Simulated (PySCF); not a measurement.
Gas-phase reaction: SiHCl₂ + 2 SiH → 2 SiCl + SiH₃

Computed with PySCF and rigid-rotor harmonic-oscillator thermochemistry at 1 bar. † marks an energy on the PBE0/def2-TZVP geometry and frequencies. MP2 and CCSD(T) freeze the core. Open shells (unrestricted): SiHCl₂ (multiplicity 2), SiH (multiplicity 2), SiCl (multiplicity 2), SiH₃ (multiplicity 2). Spin-orbit splitting is ignored; it lowers the true energy and changes the entropy of SiH, SiCl. SiHCl₂: computed as isolated molecules; such fragments, hydroxides, amides, oligomers or adducts are transient or little studied in the gas. MP2 isn't extrapolated to the basis-set limit. CCSD(T) isn't extrapolated to the basis-set limit.

ωB97M-V/def2-TZVP† gives ΔH°(298 K) = -104 kJ.

**Question.** What do HF/def2-TZVP†, CCSD(T)/def2-SVP†, MP2/def2-SVP† give?

**Answer.** HF/def2-TZVP†: -83 kJ; CCSD(T)/def2-SVP†: -98 kJ; MP2/def2-SVP†: -98 kJ. For scale, ΔH°(298 K) is -104 kJ at this level, -100 kJ at ωB97X-V/def2-TZVP†, and runs from -138 to -83 kJ over the 20 levels computed.
